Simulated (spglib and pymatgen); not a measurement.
**Gd₂MgSi₂: one structure**

A powder of Gd₂MgSi₂ is tetragonal.

Simulated powder pattern, Cu Kα, λ = 1.54184 Å (kinematic, ideal powder, no thermal factors, no anomalous dispersion; the 18 strongest lines at most, above 1 %, up to 2θ = 90°):

| 2θ (°) | I/Imax (%) |
|---|---|
| 17.33 | 9.1 |
| 20.88 | 33 |
| 24.60 | 24 |
| 27.56 | 44 |
| 32.48 | 46 |
| 34.83 | 100 |
| 35.07 | 8.0 |
| 39.37 | 18 |
| 42.49 | 17 |
| 51.40 | 17 |
| 52.11 | 19 |
| 53.74 | 9.2 |
| 56.73 | 26 |
| 58.27 | 16 |
| 59.31 | 11 |
| 69.42 | 16 |
| 70.80 | 8.1 |
| 72.80 | 12 |

Problem. What lattice and cell parameters give these lines?

Solution. Centring P, a = b = 7.2371 Å, c = 4.2549 Å, α = β = γ = 90.00°. Lines: 17.33° (110), 20.88° (001), 24.60° (200), 27.56° (210), 32.48° (201), 34.83° (211), 35.07° (220), 39.37° (310), 42.49° (002), 51.40° (212), 52.11° (410), 53.74° (330), 56.73° (411), 58.27° (331), 59.31° (312), 69.42° (412), 70.80° (332), 72.80° (213). The structure behind the pattern has space group P4/mbm (No. 127); the lines alone need not fix it.

The structure is the DFT-relaxed one (GGA, GGA+U or r2SCAN) of Materials Project entry mp-1205813. Analysis: spglib and pymatgen, 0.01 Å.
